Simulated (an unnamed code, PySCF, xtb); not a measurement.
Dimer: CHN (SMILES C#N) (first 3 atoms) with AsH3 (SMILES [AsH3]); geometry from B3LYP-D3(BJ)/def2-TZVP.
(charge 0, multiplicity 1):
```tsv
atom	x (Å)	y (Å)	z (Å)
C	0.6796	0.2139	-0.3960
N	1.2349	0.0147	0.5863
H	0.1602	0.3996	-1.3091
As	-0.1062	-0.0805	3.7093
H	1.1167	0.8218	3.7975
H	0.7493	-1.3324	3.5744
H	-0.1859	-0.2243	5.2290
```

Interaction energies are E(AB) − E(A) − E(B) at the monomers' geometry in the complex; basis-set methods are counterpoise corrected.

Rows in 6-31G* carry no dispersion term and start afresh at each structure (6-31G* with six Cartesian d functions); the Pople sets are all-electron and without relativity. MP2/6-31G* freezes PySCF's default core, which leaves 3d correlated.

Programs: unnamed code (Gaussian orbitals); PySCF for 6-31G* rows, the dispersion terms; xtb for the GFN methods. Values without a source in brackets are computed.

Q: What is the computed interaction energy (GFN2-xTB)?

A: -16 kJ/mol

The unnamed code is an electronic-structure program.
